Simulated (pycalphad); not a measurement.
# Effect of Ni content in Cu-Ni

All values are pycalphad results on the COST 507 light-alloy database (1999) (1 atm), not direct measurements. The data set is of 1999 and partly superseded. Phase fractions are per mole of atoms. Diffusion is slow at the low end, where real alloys seldom reach equilibrium.

```
alloy              liquidus (K)  first solid  solidus (K)  phases at 675 K
-----------------  ------------  -----------  -----------  ---------------
Cu-3.418Ni (wt.%)          1380          fcc         1372         fcc 1.00
Cu-6.864Ni (wt.%)          1401          fcc         1387         fcc 1.00
Cu-13.81Ni (wt.%)          1441          fcc         1414         fcc 1.00
Cu-27.93Ni (wt.%)          1511          fcc         1465         fcc 1.00
```
